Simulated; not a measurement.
# Cr2NOF MXene monolayer in a perpendicular field

Wanted: the out-of-plane response of the Cr2NOF MXene monolayer. A positive field points along +c.

Method: plane-wave DFT, PBE-D3(BJ), built-in PAW.

**1. The starting structure**

The cell holds 5 atoms: 1 F, 2 Cr, 1 N and 1 O. Cell: a = 2.764 Å, b = 2.764 Å, c = 39.209 Å, α = 90.0°, β = 90.0°, γ = 120.0°. Vacuum lies along c.

**2. Relaxing the slab**

The starting cell is a guess, so the in-plane lattice and the atoms are relaxed first, with the slab cut off from its images along the normal.

Contents of input.yaml:

```yaml
crystal:
  lattice:
    - [2.764476, 0.0, 0.0]
    - [-1.382238, 2.3941064442, 0.0]
    - [0.0, 0.0, 39.2092163559]
  atoms:
    - { symbol: F, position: [0.3333333333, 0.6666666667, 0.4475988462] }
    - { symbol: Cr, position: [0.6666666667, 0.3333333333, 0.469958321], spin: 2.0 }
    - { symbol: "N", position: [0.0, 0.0, 0.4977780196] }
    - { symbol: Cr, position: [0.3333333333, 0.6666666667, 0.5255977181], spin: 2.0 }
    - { symbol: O, position: [0.6666666667, 0.3333333333, 0.5524011538] }
  periodic: [true, true, false]
magnetization:
  spin_polarized: true
kpoints:
  mp_grid: { grid: [12, 12, 1] }
hamiltonian:
  xc: pbe
  dispersion: d3bj
scf:
  occupations: { method: fermi_dirac, width: 0.05 }
  convergence: { dr2_threshold: 1.0e-09 }
relax:
  f_tol: 0.004
  max_steps: 90
  cell: {}
output:
  write_potential: true
  write_density: true
  volumetric_format: npy
```

Run with:

```
$ dft run input.yaml --threads 2 --pin off --max-ram 3072MiB --backend cpu --events-out ev --progress --plain --runs-dir out
```

Numbers of over 12 decimals in the logs are rounded to 6 here.

Log:

```text
Warning: relax.cell: scf.convergence.dr2_threshold = 1e-9 eV is looser than the 2.5116794841e-10 eV advised for a relaxation that steers and ends on the stress (1e-10 eV for each atom of the cell: 5, times the square of relax.cell.stress_2d_tol = 0.05 N/m over 14.1 Å (the atoms' height at the walk's start and 5 Å past either face), 3.544e-2 GPa, over a crystal's default 0.05). What an SCF threshold leaves in a stress goes as its square root, and in the free energy as the threshold itself, and one threshold admits the most on a small cell: [figures from the program's tests cut] Set scf.convergence.dr2_threshold to 2.5116794841e-10 eV or tighter. [rest of the remark cut]
Engine: dft, aarch64-unknown-linux-gnu
Pseudopotentials: kind: paw
Pseudopotential: F, paw, valence charge 7, recommended cutoff 420 eV (normal), F.paw
Pseudopotential: Cr, paw, valence charge 14, recommended cutoff 420 eV (normal), Cr.paw
Pseudopotential: N, paw, valence charge 5, recommended cutoff 420 eV (normal), N.paw
Pseudopotential: O, paw, valence charge 6, recommended cutoff 420 eV (normal), O.paw
Functional definition: PBE
  parameter kappa = 0.804
  parameter beta = 0.066725
  exchange = pbe_x(kappa = kappa, mu = beta*pi^2/3)
  correlation = pbe_c(beta = beta)
Crystal: 5 atoms, lattice volume = 259.504 Å³
Basis set: ecut = 420 eV, 5087 PW (Γ), exchange–correlation on 40×40×540 points (8 copies of the dense FFT grid, shifted against one another)
Bands: 30, of which v1, the nominal top of the filled ones, is band 23 counted from 1 (22 counted from 0)
Symmetry: 6 space group operations
Space group: P3m1 (ITA 156), of the structure as read, at distance tolerance 6.4e-5 Å
Magnetic group: BNS 156.49 (UNI 1279), of the structure as read, at distance tolerance 6.4e-5 Å
k-points: 19 of 144 (time reversal used)
Non-local potential: F, projectors of the file, l = 0: 2, l = 1: 2, l = 2: 1
Non-local potential: Cr, projectors of the file, l = 0: 3, l = 1: 2, l = 2: 3, l = 3: 1
Non-local potential: N, projectors of the file, l = 0: 2, l = 1: 2, l = 2: 1
Non-local potential: O, projectors of the file, l = 0: 2, l = 1: 2, l = 2: 1
PAW form: soft (Blöchl's): semilocal exchange-correlation on the pseudo side does not see the compensation charge
PAW one-centre angular grid: F, 110 points (default); XC on 64 Gauss nodes
PAW one-centre angular grid: Cr, 590 points (default); XC on 64 Gauss nodes
PAW one-centre angular grid: N, 110 points (default); XC on 64 Gauss nodes
PAW one-centre angular grid: O, 110 points (default); XC on 64 Gauss nodes
Initial density: superposition of atomic densities (neutral atoms: chi_scale 0, normalization atom)
Starting moments: Σ|m| = 4 μB on 2 of 5 sites
Initial wavefunctions: pseudopotential atomic-orbital guess
Functional: x = pbe(κ = 0.804, μ = 0.219515), c = pbe(β = 0.066725)
SCF iter   1: F=—  HF=-8526.274542 eV  |F-HF|=—  |Δ(HF+E_count)|=         —  Δρ=6.33e-2 (↑6.33e-2 ↓5.41e-2)  dr2=4.53e1  dr2_m=2.19e-1  M=3.153 μB ∫|m|=3.193 μB  β_m=0.30  ethr=3.10e-3  ⟨swp⟩=15.6  Hψ=9132  notcnv=0
Mixer restart at iter 1: flushing history
preconditioner: auto → LDOS  [metal: Δε(μ)=0.020 eV  Ē_g=11.812 eV  σ=0.050 eV  W_gap=0.10  n_scr=24 (ndim 8)  ℏωp=12.2 eV  f_vac=0.813  D(μ)=3.18/eV (n_scr^D=18)]
spin=Collinear: LDOS preconditioning applied to the charge; magnetization (m = ρ↑ − ρ↓) channel mixes plain (no charge-response kernel on spin).
SCF iter   2: F=—  HF=-8519.191718 eV  |F-HF|=—  |Δ(HF+E_count)|=    7.08e0  Δρ=3.74e-2 (↑3.74e-2 ↓3.63e-2)  dr2=1.84e1  dr2_m=8.41e-2  M=3.271 μB ∫|m|=3.329 μB  β_m=0.53  ethr=3.10e-3  ⟨swp⟩=4.8  Hψ=3569  notcnv=0  defer=42
SCF iter   3: F=—  HF=-8515.215521 eV  |F-HF|=—  |Δ(HF+E_count)|=    3.98e0  Δρ=1.15e-2 (↑1.15e-2 ↓8.52e-3)  dr2=1.34e0  dr2_m=1.05e-1  M=3.550 μB ∫|m|=3.674 μB  β_m=0.63  ethr=3.10e-3  ⟨swp⟩=4.8  Hψ=3652  notcnv=0  defer=40
SCF iter   4: F=—  HF=-8515.228678 eV  |F-HF|=—  |Δ(HF+E_count)|=   1.32e-2  Δρ=5.32e-3 (↑4.31e-3 ↓5.32e-3)  dr2=5.81e-2  dr2_m=4.59e-2  M=3.641 μB ∫|m|=3.747 μB  β_m=0.73  ethr=2.91e-3  ⟨swp⟩=3.4  Hψ=2030  notcnv=0  defer=32
SCF iter   5: F=—  HF=-8515.316703 eV  |F-HF|=—  |Δ(HF+E_count)|=         —  Δρ=6.45e-3 (↑6.21e-3 ↓6.45e-3)  dr2=2.00e-2  dr2_m=9.30e-2  M=3.839 μB ∫|m|=3.966 μB  β_m=0.73  ethr=1.26e-4  ⟨swp⟩=5.1  Hψ=3199  notcnv=0  defer=32
SCF iter   6: F=—  HF=-8515.308240 eV  |F-HF|=—  |Δ(HF+E_count)|=   8.46e-3  Δρ=2.56e-3 (↑1.91e-3 ↓2.56e-3)  dr2=1.55e-2  dr2_m=1.08e-2  M=3.851 μB ∫|m|=3.982 μB  β_m=0.86  ethr=4.34e-5  ⟨swp⟩=3.6  Hψ=2267  notcnv=0  defer=35
SCF iter   7: F=—  HF=-8515.307089 eV  |F-HF|=—  |Δ(HF+E_count)|=   1.15e-3  Δρ=8.60e-4 (↑8.60e-4 ↓4.72e-4)  dr2=2.61e-3  dr2_m=8.15e-4  M=3.836 μB ∫|m|=3.972 μB  β_m=0.93  ethr=3.37e-5  ⟨swp⟩=3.0  Hψ=2172  notcnv=0  defer=35
SCF iter   8: F=—  HF=-8515.306940 eV  |F-HF|=—  |Δ(HF+E_count)|=   1.50e-4  Δρ=2.33e-4 (↑1.36e-4 ↓2.33e-4)  dr2=2.11e-4  dr2_m=4.28e-5  M=3.833 μB ∫|m|=3.971 μB  β_m=0.95  ethr=5.68e-6  ⟨swp⟩=3.4  Hψ=2580  notcnv=0  defer=35
SCF iter   9: F=—  HF=-8515.306954 eV  |F-HF|=—  |Δ(HF+E_count)|=   1.41e-5  Δρ=2.22e-4 (↑2.22e-4 ↓8.54e-5)  dr2=3.56e-4  dr2_m=1.83e-5  M=3.831 μB ∫|m|=3.969 μB  β_m=0.95  ethr=4.58e-7  ⟨swp⟩=3.4  Hψ=2741  notcnv=0  defer=35
SCF iter  10: F=—  HF=-8515.306914 eV  |F-HF|=—  |Δ(HF+E_count)|=   4.03e-5  Δρ=3.06e-5 (↑3.06e-5 ↓2.75e-5)  dr2=4.08e-5  dr2_m=5.85e-7  M=3.831 μB ∫|m|=3.968 μB  β_m=0.98  ethr=4.58e-7  ⟨swp⟩=3.2  Hψ=2340  notcnv=0  defer=35
SCF iter  11: F=—  HF=-8515.306890 eV  |F-HF|=—  |Δ(HF+E_count)|=   2.39e-5  Δρ=1.28e-5 (↑6.30e-6 ↓1.28e-5)  dr2=7.07e-7  dr2_m=5.54e-8  M=3.831 μB ∫|m|=3.968 μB  β_m=0.91  ethr=8.87e-8  ⟨swp⟩=2.1  Hψ=1593  notcnv=0  defer=35
SCF iter  12: F=—  HF=-8518.799880 eV  |F-HF|=—  |Δ(HF+E_count)|=         —  Δρ=7.65e-2 (↑7.62e-2 ↓7.65e-2)  dr2=1.74e-1  dr2_m=1.38e1  M=0.002 μB ∫|m|=4.636 μB  β_m=1.00  ethr=1.54e-9  ⟨swp⟩=3.8  Hψ=2848  notcnv=0  defer=35
Mixer restart at iter 12: flushing history
SCF iter  13: F=—  HF=-8515.572256 eV  |F-HF|=—  |Δ(HF+E_count)|=         —  Δρ=6.99e-3 (↑3.07e-3 ↓6.99e-3)  dr2=4.39e-1  dr2_m=2.83e-2  M=0.001 μB ∫|m|=4.670 μB  β_m=0.91  ethr=1.09e-4  ⟨swp⟩=5.8  Hψ=3628  notcnv=0  defer=41
SCF iter  14: F=—  HF=-8515.645825 eV  |F-HF|=—  |Δ(HF+E_count)|=   7.36e-2  Δρ=7.70e-3 (↑7.46e-3 ↓7.70e-3)  dr2=1.37e0  dr2_m=1.16e-2  M=0.000 μB ∫|m|=4.853 μB  β_m=0.48  ethr=1.09e-4  ⟨swp⟩=6.5  Hψ=4099  notcnv=0  defer=23  recentre
[...]
relax step  11: F+E_penalty+E_count = -8518.04711817 eV  Δ(F+E_penalty+E_count) = +2.146e-5 eV  max|allowed force component| = 2.095e-3 eV/Å  Δτ_max = 0.0004 Å  P = -0.001 N/m  Ω = 300.034 Å³  energy of the carried Pulay correction = -3.544e-3 eV  fix = [c, alpha, beta]  reactions: c -0.000 N/m  (8 SCF iters, accepted)
iter 1 solved again at ethr=1.22e-7 eV; its pass at ethr=3.10e-3 eV (dr2=5.60e-5 eV) is discarded
SCF iter   1: F=—  HF=-8518.048731 eV  |F-HF|=—  |Δ(HF+E_count)|=         —  Δρ=6.28e-5 (↑6.25e-5 ↓6.28e-5)  dr2=2.32e-6  dr2_m=6.87e-7  M=0.000 μB ∫|m|=5.465 μB  β_m=0.65  ethr=1.22e-7  ⟨swp⟩=6.8  Hψ=14122  notcnv=0
preconditioner: auto → Resta (q_TF=auto, 1.996 Å⁻¹)  ε∞=2.5  [insulator: Δε(μ)=0.913 eV  Ē_g=9.702 eV  σ=0.050 eV  W_gap=1.00  n_scr=24 (ndim 8)  ℏωp=11.7 eV  f_vac=0.820  D(μ)=0.00/eV (n_scr^D=0)  ε∞_Penn≈2.5  vacuum switching on, ρ_ref=6.8e-3 e/Å³]
spin=Collinear: Resta preconditioning applied to the charge; magnetization (m = ρ↑ − ρ↓) channel mixes plain (no charge-response kernel on spin).
SCF iter   2: F=—  HF=-8518.050308 eV  |F-HF|=—  |Δ(HF+E_count)|=   1.58e-3  Δρ=2.26e-5 (↑2.24e-5 ↓2.26e-5)  dr2=8.61e-7  dr2_m=8.65e-8  M=0.000 μB ∫|m|=5.465 μB  β_m=0.54  ethr=5.05e-9  ⟨swp⟩=4.1  Hψ=2981  notcnv=0
SCF iter   3: F=—  HF=-8518.050602 eV  |F-HF|=—  |Δ(HF+E_count)|=   2.94e-4  Δρ=1.17e-5 (↑1.16e-5 ↓1.17e-5)  dr2=3.93e-7  dr2_m=2.12e-8  M=0.000 μB ∫|m|=5.465 μB  β_m=0.53  ethr=1.87e-9  ⟨swp⟩=3.1  Hψ=1931  notcnv=0
SCF iter   4: F=—  HF=-8518.050761 eV  |F-HF|=—  |Δ(HF+E_count)|=   1.58e-4  Δρ=2.59e-6 (↑2.30e-6 ↓2.59e-6)  dr2=1.14e-7  dr2_m=1.36e-9  M=0.000 μB ∫|m|=5.465 μB  β_m=0.48  ethr=8.54e-10  ⟨swp⟩=3.2  Hψ=2151  notcnv=0
SCF iter   5: F=—  HF=-8518.050771 eV  |F-HF|=—  |Δ(HF+E_count)|=   9.98e-6  Δρ=1.14e-6 (↑1.14e-6 ↓1.06e-6)  dr2=1.23e-8  dr2_m=1.96e-10  M=0.000 μB ∫|m|=5.465 μB  β_m=0.48  ethr=2.49e-10  ⟨swp⟩=3.1  Hψ=1853  notcnv=0
SCF iter   6: F=—  HF=-8518.050777 eV  |F-HF|=—  |Δ(HF+E_count)|=   6.07e-6  Δρ=5.43e-7 (↑4.81e-7 ↓5.43e-7)  dr2=2.86e-9  dr2_m=2.50e-10  M=0.000 μB ∫|m|=5.465 μB  β_m=0.64  ethr=2.68e-11  ⟨swp⟩=4.6  Hψ=3128  notcnv=0
SCF iter   7: F=—  HF=-8518.050777 eV  |F-HF|=—  |Δ(HF+E_count)|=   1.04e-7  Δρ=3.70e-7 (↑3.70e-7 ↓3.48e-7)  dr2=1.86e-9  dr2_m=1.22e-11  M=0.000 μB ∫|m|=5.465 μB  β_m=0.58  ethr=6.22e-12  ⟨swp⟩=2.8  Hψ=2142  notcnv=0
SCF iter   8: F=—  HF=-8518.050777 eV  |F-HF|=—  |Δ(HF+E_count)|=   6.62e-9  Δρ=1.21e-7 (↑1.09e-7 ↓1.21e-7)  dr2=1.08e-10  dr2_m=6.25e-12  M=0.000 μB ∫|m|=5.465 μB  β_m=0.64  ethr=4.04e-12  ⟨swp⟩=3.4  Hψ=2611  notcnv=0
SCF iter   9: F=-8518.050777 eV  HF=-8518.050777 eV  |F-HF|=4.34e-9  |Δ(HF+E_count)|=   3.85e-8  Δρ=6.02e-8 (↑6.02e-8 ↓4.85e-8)  dr2=5.75e-11  dr2_m=1.17e-12  M=0.000 μB ∫|m|=5.465 μB  ethr=1.00e-12  ⟨swp⟩=11.0  Hψ=8378  notcnv=0
the starting moments were not kept: 1 of 2 ended reversed and 1 kept their direction, counting a site from 0.1 μB. The largest reversed, site 3 (counted from 0, in the order of the report's site_moments_mub), started with +2.0 μB and closes at -2.1e0 μB in its sphere. The net magnetisation is 1.9e-5 μB in size, at most 0.1 of the 4 μB that the starting moments add up to as vectors.
SCF 12 converged in 9 iterations: F = -8518.050777 eV  dr2 = 5.75e-11
relax step  12: F+E_penalty+E_count = -8518.05077683 eV  Δ(F+E_penalty+E_count) = -3.659e-3 eV  max|allowed force component| = 1.960e-3 eV/Å  Δτ_max = 0.0000 Å  P = +0.029 N/m  Ω = 300.034 Å³  fix = [c, alpha, beta]  reactions: c +0.000 N/m  stress off target by 2.85e-2 N/m on what of the cell is left free  SCF on the basis re-selected at this cell (its energy is not comparable with the rows above)  (9 SCF iters)
basis re-selected at this cell: Δ(F+E_penalty+E_count) = -3.659e-3 eV, ΔP = +0.029 N/m vs the last step (what re-selecting the basis moved, of the pressure what is left beyond the Pulay correction that the steps carried, after the strain that the cell walked since its last selection, with what the two solves' SCF thresholds leave and, on support functions, any second-order correction that the steps lacked; it is no m [...]
WARN: The output density's exchange-correlation potential varies sharply where the density is thin. Do not read a vacuum level from v_tot or v_xc, or from such a field of the output density. On a cell that repeats whose density bears no net charge and no dipole along the vacuum's axis use v_es (v_loc + v_h of the components); under efield.dipole_correction with no amplitude use v_es + v_field, which holds any externa [...]
SCF converged after 9 iterations
Magnetization: 0.0000 μB (23.0000 up, 23.0000 down)
Absolute magnetization: 5.4691 μB (∫|ρ↑−ρ↓|, with the PAW one-centre terms)
Spin contamination: 2.5217 ħ² per cell (⟨S²⟩ above its minimum at these occupations)
Per-site moments (μB) at R_I (Å): [(0.041255, 0.867168), (2.135712, 0.802697), (-0.049713, 0.802697), (-2.113838, 0.795621), (-0.00465792, 0.795621)]
Free energy (F): -8518.050777 eV
Harris-Foulkes:  -8518.050777 eV  (|F-HF|=4.34e-9)
Internal energy: -8518.050766 eV  (E = F + TS)
E sigma→0 (E₀):  -8518.050771 eV
Entropy (-TS):   -0.000011 eV (-0.002 meV/atom)
Fermi energy:    -5.713060 eV
--- Per-component energies (eV) ---
  E_band       = -1309.150485
  E_kinetic    = 1195.448346
  E_local      = -205812.871253  (includes V_loc(G=0)·N_el)
  E_nonlocal   = 329.276766
  E_hartree    = 102103.479281
  E_xc         = -491.286255
  E_vxc        = -626.786005  (∫ρ·V_xc dr)
  E_paw        = -2878.066921  (= ΣΔE_a)
  E_vpaw       = -601.182654  (= ΣTr[D̂ρ^β])
  E_aug_tail   = 0.005408  (compensation charges beyond the density's cutoff)
  E_ewald      = 97036.787053
  E_disp       = -0.823190  (pairwise vdW)
  E_smearing   = -0.000011  (= −TS)
  E_closure    = 0.000000  (closes the sum)
  Σ components = -8518.050777   (vs F -8518.050777, Δ=0.00e0)
--- Forces (eV/Å), atoms counted from 1 ---
  atom   1  F      0.00000000     0.00000000     0.00036555
  atom   2  Cr     0.00000000    -0.00000000    -0.00196039
  atom   3  N     -0.00000000     0.00000000     0.00027973
  atom   4  Cr    -0.00000000    -0.00000000     0.00163528
  atom   5  O      0.00000000    -0.00000000    -0.00032186
  max |Σ_I F_I| component: 1.70e-6 eV/Å
--- 2D stress c σ (N/m, compression-positive) ---
        0.028506       0.000000       0.000000
        0.000000       0.028506      -0.000000
        0.000000      -0.000000       0.000000
  P = ½ c Tr σ = 0.0285 N/m
--- Band table (eV; the first three rows and the last of 38) ---
  k-point 0 ↑: bands = [... 19 lower, -9.3568, -7.8650, -7.8650, -6.5472, -4.7243, -4.7243, -4.2205, -4.2205, ... 3 higher]
  k-point 1 ↑: bands = [... 19 lower, -9.1845, -7.8532, -7.7813, -6.5297, -4.8793, -4.8100, -4.2947, -4.0770, ... 3 higher]
  k-point 2 ↑: bands = [... 19 lower, -9.0866, -7.8062, -7.5966, -6.6377, -4.9848, -4.8958, -4.2900, -3.8490, ... 3 higher]
  k-point 18 ↓: bands = [... 19 lower, -9.5568, -7.1588, -7.0067, -6.1796, -4.8300, -4.6985, -4.3567, -4.2362, ... 3 higher]
  the weakly bound empty levels are not read free of the cell's end (no_gap_told)
--- Relaxed structure (10 steps of the walk, 10 accepted, 2 SCFs on fresh bases) ---
  F+E_penalty+E_count = -8518.05077683 eV   max|allowed force component| = 1.960e-3 eV/Å   (the final SCF, on the basis selected at the relaxed cell)
  cell:  # Å, volume = 300.0342 Å³
    - [2.972528, 0, 0]
    - [-1.486264, 2.574285, 0]
    - [0, 0, 39.2092163559]
  atoms:
    - { symbol: F, position: [0.333333, 0.666667, 0.442060] }
    - { symbol: Cr, position: [0.666667, 0.333333, 0.473025] }
    - { symbol: N, position: [-4.120776793726033e-19, -8.241553587360751e-19, 0.496418] }
    - { symbol: Cr, position: [0.333333, 0.666667, 0.529690] }
    - { symbol: O, position: [0.666667, 0.333333, 0.552141] }
```

It took 4.2 min on 2 threads of Arm Neoverse V2, shared host; peak memory 0.71 GiB.

Relaxation path:

| step | energy less that of the first step (eV) | largest force component (eV/Å) | volume (Å³) |
| --- | --- | --- | --- |
| 1 | 0.0000 | 6.9900 | 259.50 |
| 2 | -1.5976 | 4.0768 | 280.74 |
| 3 | -2.3080 | 1.2591 | 296.22 |
| 4 | -2.3721 | 1.2078 | 292.87 |
| 5 | -2.4259 | 0.0756 | 294.89 |
| 6 | -2.4260 | 0.0188 | 295.58 |
| 7 | -2.4259 | 0.0036 | 295.70 |
| 8* | -2.5042 | 0.0104 | 295.70 |
| 9 | -2.5082 | 0.0156 | 299.20 |
| 10 | -2.5078 | 0.0080 | 300.01 |
| 11 | -2.5078 | 0.0021 | 300.03 |
| 12* | -2.5115 | 0.0020 | 300.03 |

Relaxation steps marked * repeat the geometry before them on a plane-wave basis chosen anew for their cell, so energy and pressure can jump there.

Forces are held to the 6 operations that the run works with; a distortion that breaks them can't arise in this run.

| cell as run | before | after | change |
| --- | --- | --- | --- |
| a (Å) | 2.764 | 2.973 | +7.5 % |
| b (Å) | 2.764 | 2.973 | +7.5 % |

The atoms that moved most (Å, along periodic axes as changes of fractional coordinates times the final cell, across vacuum about the mean position):

| atom | dx | dy | dz | length |
| --- | --- | --- | --- | --- |
| F1 | 0.000 | 0.000 | -0.217 | 0.217 |
| Cr4 | 0.000 | 0.000 | 0.160 | 0.160 |
| Cr2 | 0.000 | 0.000 | 0.120 | 0.120 |
| N3 | 0.000 | 0.000 | -0.053 | 0.053 |
| O5 | 0.000 | 0.000 | -0.010 | 0.010 |

Final coordinates:

```xyz
5
Lattice="2.9725 0.0000 0.0000 -1.4863 2.5743 0.0000 0.0000 0.0000 39.2092" Properties=species:S:1:pos:R:3
F     0.0000    1.7162   17.3328
Cr    1.4863    0.8581   18.5469
N     0.0000    0.0000   19.4642
Cr    0.0000    1.7162   20.7687
O     1.4863    0.8581   21.6490
```

Numbers from this step:

```
site moments : 0.04126, 2.136, -0.04971, -2.114, -0.004658 μB
```

Site moment by atom:

| atom | site moment (μB) |
| --- | --- |
| F1 | 0.04 |
| Cr2 | 2.14 |
| N3 | -0.05 |
| Cr4 | -2.11 |
| O5 | 0.00 |

The lattice constant a goes from 2.764 to 2.973 Å.

[end of part 1 of 2]

[Logs are printed without paths, hosts, clocks, repeated set-up lines and the standing remarks that a program may print on its own settings, such as how far it seeks lower states.]

[Hosts, paths, dates, database ids (printed as entryN), source tags and the programs' standing remarks are cut or masked in the printed files.]

[Maps of the electrostatic potential energy from the program leave out the sawtooth potential of an applied field or a dipole correction, so their vacuum need not be flat; planar profiles and work functions include it.]
